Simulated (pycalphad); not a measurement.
All values are pycalphad results on the COST 507 light-alloy database (1999) (1 atm), not direct measurements. The database dates from 1999; later assessments differ in places, in temperatures and in the compounds included. Phase fractions are per mole of atoms. Kinetics are ignored, which matters at the lower temperatures.

Q: Give the equilibrium state of Nb-24.23Ti (wt.%) at 477 °C.

A: bcc, fraction 0.702, with 6.9 Ti wt.%; hcp, fraction 0.298, with 97.8 Ti wt.%.

Q: Give the equilibrium state of Nb-24.23Ti (wt.%) at 2127 °C.

A: liquid, fraction 0.860, with 25.6 Ti wt.%; bcc, fraction 0.140, with 16.3 Ti wt.%.
